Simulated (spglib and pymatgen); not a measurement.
```cif
data_LaMn7O12
_chemical_formula_sum 'La1 Mn7 O12'
_space_group_name_H-M_alt 'P 1'
_space_group_IT_number 1
_cell_length_a 6.55703
_cell_length_b 6.55703
_cell_length_c 7.61038
_cell_angle_alpha 125.063
_cell_angle_beta 125.063
_cell_angle_gamma 70.511
loop_
_space_group_symop_operation_xyz
  'x, y, z'
loop_
_atom_site_label
_atom_site_type_symbol
_atom_site_fract_x
_atom_site_fract_y
_atom_site_fract_z
_atom_site_occupancy
La1 La 0.00000 0.00000 0.00000 1
Mn1 Mn 0.50000 0.50000 0.00000 1
Mn2 Mn 0.50000 0.50000 0.50000 1
Mn3 Mn 0.00000 0.00000 0.50000 1
Mn4 Mn 0.00000 0.50000 0.00000 1
Mn5 Mn 0.50000 0.00000 0.00000 1
Mn6 Mn 0.00000 0.50000 0.50000 1
Mn7 Mn 0.50000 0.00000 0.50000 1
O1 O 0.82850 0.82850 0.13420 1
O2 O 0.17150 0.17150 0.86580 1
O3 O 0.82130 0.82130 0.51040 1
O4 O 0.17870 0.17870 0.48960 1
O5 O 0.30020 0.68260 0.16680 1
O6 O 0.69980 0.31740 0.83320 1
O7 O 0.31740 0.69980 0.83320 1
O8 O 0.68260 0.30020 0.16680 1
O9 O 0.86610 0.51510 0.68550 1
O10 O 0.13390 0.48490 0.31450 1
O11 O 0.48490 0.13390 0.31450 1
O12 O 0.51510 0.86610 0.68550 1
```

Reduce this cell to its standard setting and name the space group.

Monoclinic, point group 2/m, Pearson symbol mS40; the primitive cell holds 20 atoms. Sites, in one of the equivalent choices of origin:

Space group C2/m (No. 12); a = 10.7088 Å, b = 7.5698 Å, c = 7.6104 Å, α = γ = 90.00°, β = 134.71°

```tsv
atom	site	symmetry	x	y	z
La	2a	2/m	0.0000	0.0000	0.0000
Mn	2b	2/m	0.0000	0.5000	0.0000
Mn	2d	2/m	0.0000	0.5000	0.5000
Mn	2c	2/m	0.5000	0.5000	0.5000
Mn	4e	-1	0.2500	0.2500	0.0000
Mn	4f	-1	0.2500	0.2500	0.5000
O	4i	m	0.3285	0.5000	0.1342
O	4i	m	0.1787	0.0000	0.4896
O	8j	1	0.4914	0.1912	0.1668
O	8j	1	0.3094	0.1755	0.3145
```

The structure is the DFT-relaxed one (GGA, GGA+U or r2SCAN) of Materials Project entry mp-1189182. Worked out with spglib and pymatgen to 0.01 Å.
